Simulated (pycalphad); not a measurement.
Computed with pycalphad from the COST 507 light-alloy database (1999), at 1 atm. No gas phase is included, though pure Mg would boil below 1327 °C. These are 1990s assessments: newer ones move some temperatures and phases. Kinetics are ignored, which matters at the lower temperatures.

Molar enthalpy of Cu-36.94Mg (wt.%) in equilibrium (SER reference):

```json
[
 {"T (°C)": "1327", "H (kJ/mol)": "41.31", "phases": "liquid"},
 {"T (°C)": "1252", "H (kJ/mol)": "38.82", "phases": "liquid"},
 {"T (°C)": "1177", "H (kJ/mol)": "36.34", "phases": "liquid"},
 {"T (°C)": "1102", "H (kJ/mol)": "33.85", "phases": "liquid"},
 {"T (°C)": "1027", "H (kJ/mol)": "31.37", "phases": "liquid"},
 {"T (°C)": "952", "H (kJ/mol)": "28.91", "phases": "liquid"},
 {"T (°C)": "877", "H (kJ/mol)": "26.47", "phases": "liquid"},
 {"T (°C)": "802", "H (kJ/mol)": "24.04", "phases": "liquid"},
 {"T (°C)": "727", "H (kJ/mol)": "21.62", "phases": "liquid"},
 {"T (°C)": "652", "H (kJ/mol)": "19.22", "phases": "liquid"},
 {"T (°C)": "602", "H (kJ/mol)": "17.64", "phases": "liquid"},
 {"T (°C)": "577", "H (kJ/mol)": "16.87", "phases": "liquid"},
 {"T (°C)": "552", "H (kJ/mol)": "4.68", "phases": "CUMG2 + LAVES_C15"},
 {"T (°C)": "527", "H (kJ/mol)": "3.92", "phases": "CUMG2 + LAVES_C15"},
 {"T (°C)": "502", "H (kJ/mol)": "3.16", "phases": "CUMG2 + LAVES_C15"},
 {"T (°C)": "427", "H (kJ/mol)": "0.95", "phases": "CUMG2 + LAVES_C15"},
 {"T (°C)": "352", "H (kJ/mol)": "-1.19", "phases": "CUMG2 + LAVES_C15"},
 {"T (°C)": "277", "H (kJ/mol)": "-3.27", "phases": "CUMG2 + LAVES_C15"},
 {"T (°C)": "202", "H (kJ/mol)": "-5.28", "phases": "CUMG2 + LAVES_C15"},
 {"T (°C)": "127", "H (kJ/mol)": "-7.24", "phases": "CUMG2 + LAVES_C15"}
]
```

Cooling from 577 °C to 552 °C, across the freezing range, releases 12.2 kJ/mol, or 306 J/g. The slope is 31 J/(mol K) in the liquid and 31 J/(mol K) just below the solidus, where it includes any heat of precipitation. Liquidus 556 °C, solidus 552 °C. Changes were sought between steps of 25 K, so a narrower field can be missed.

Database names, with the compositions (at.%) that they take in these runs: CUMG2: Mg 67 Cu 33; LAVES_C15: Cu 64-67 Mg 33-36.
